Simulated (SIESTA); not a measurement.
A relaxation of cell and atoms of AlN (F-43m, 2 atoms in the cell) with SIESTA.

Method: SIESTA with GGA PBE, numerical atomic orbitals DZP, PseudoDojo PBE standard norm-conserving potentials (rewritten from UPF to PSML).

```yaml
crystal:
  lattice:
    - [0.00000, 2.17460, 2.17460]
    - [2.17460, 0.00000, 2.17460]
    - [2.17460, 2.17460, 0.00000]
  atoms:
    - { symbol: Al, position: [0.00000, 0.00000, 0.00000] }
    - { symbol: N, position: [0.75000, 0.75000, 0.75000] }
```

Reference input (self-consistent single point, DFT, GGA PBE, numerical atomic orbitals DZP, PseudoDojo PBE standard norm-conserving potentials (rewritten from UPF to PSML)): XC.functional = GGA; XC.authors = PBE; potentials = PseudoDojo PBE standard; PAO.BasisSize = DZP; PAO.EnergyShift = 0.01 Ry; MeshCutoff = 350 Ry; kgrid.MonkhorstPack = 9 9 9; OccupationFunction = FD; ElectronicTemperature = 10 K; MaxSCFIterations = 150; SCF.Mixer.Method = Broyden; SCF.Mixer.Weight = 0.25. This run's input differs from it in these lines:

```diff
@@ -41,2 +41,7 @@
 Diag.ParallelOverK           true
+MD.TypeOfRun                 CG
+MD.Steps                     40
+MD.MaxForceTol               0.02 eV/Ang
+MD.VariableCell              true
+MD.MaxStressTol              0.05 GPa
 WriteForces                  true
```

Log, with long lists cut:

```
        iscf     Eharris(eV)        E_KS(eV)     FreeEng(eV)     dDmax    Ef(eV) dHmax(eV)
   scf:    1     -338.760771     -345.680216     -345.680216  1.581633 -5.731433  7.654308
   scf:    2     -348.615791     -347.407270     -347.407270  0.075509 -4.811727  2.703553
   scf:    3     -347.728165     -347.644756     -347.644756  0.043179 -4.330759  0.067629
   scf:    4     -347.645260     -347.645027     -347.645027  0.004173 -4.319022  0.043774
   scf:    5     -347.645247     -347.645140     -347.645140  0.006254 -4.291945  0.001217
   scf:    6     -347.645140     -347.645140     -347.645140  0.000092 -4.291515  0.000498
SCF Convergence by DM+H criterion
max |DM_out - DM_in|         :     0.0000922617
max |H_out - H_in|      (eV) :     0.0004978218
SCF cycle converged after 6 iterations

Using DM_out to compute the final energy and forces

siesta: E_KS(eV) =             -347.6451

siesta: E_KS - E_eggbox =      -347.6451

siesta: Atomic forces (eV/Ang):
     1    0.000091    0.000091    0.000091
     2   -0.000091   -0.000091   -0.000091
   Tot   -0.000000   -0.000000   -0.000000
   Max    0.000091
   Res    0.000091    sqrt( Sum f_i^2 / 3N )
   Max    0.000091    constrained

Stress tensor Voigt[x,y,z,yz,xz,xy] (kbar):      -94.27      -94.27      -94.27       -0.01       -0.01       -0.01
(Free)E + p*V (eV/cell)     -346.4349
Target enthalpy (eV/cell)     -347.6451

siesta: Stress tensor (static) (eV/Ang**3):
   [... lines left out ...]
siesta: Pressure (static):         94.27432536  kBar
siesta: Pressure (total):         94.27432536  kBar
No target stress found, assuming hydrostatic MD.TargetPressure.
Target stress (kBar)
outcell: Cell volume (Ang**3)        :     21.5241
        iscf     Eharris(eV)        E_KS(eV)     FreeEng(eV)     dDmax    Ef(eV) dHmax(eV)
siesta: Pressure (static):         -0.26354598  kBar
siesta: Pressure (total):         -0.26354598  kBar
outcell: Cell volume (Ang**3)        :     21.5241
siesta: FreeEng =      -347.671890
   [... lines left out ...]
siesta:     0.000164   -0.000002   -0.000002
siesta:    -0.000002    0.000164   -0.000002
siesta:    -0.000002   -0.000002    0.000164

siesta: Cell volume =         21.524050 Ang**3

siesta: Pressure (static):
siesta:                Solid            Molecule  Units
siesta:          -0.00000179         -0.00000074  Ry/Bohr**3
siesta:          -0.00016449         -0.00006837  eV/Ang**3
siesta:          -0.26354598         -0.10953931  kBar
```

The run converged. 

Summary of the result:
| Item | Result |
|---|---|
| Free energy E − TS | -347.6719 eV |
| Top of the valence band (on the code's own zero) | -7.47 eV |
| Gap on the k-point mesh | 3.47 eV |
| Pressure | -0.03 GPa |
| Largest force (vector length) | 0.001 eV/Å |
| Final cell | a = 3.122 Å, b = 3.122 Å, c = 3.122 Å, α = 60.00°, β = 60.00°, γ = 60.00° |
| Final volume per atom | 10.76 Å³ |
| Relaxation steps | 13 |

The starting cell comes from a database of computed structures (which also holds hypothetical and non-ambient phases and stackings), without a prior relaxation at this level. Its lattice was rescaled by a random factor within 2.5 % of one. Values carry the incompleteness of an atom-centred basis.

Cost on one core of a shared machine: roughly 2 min.
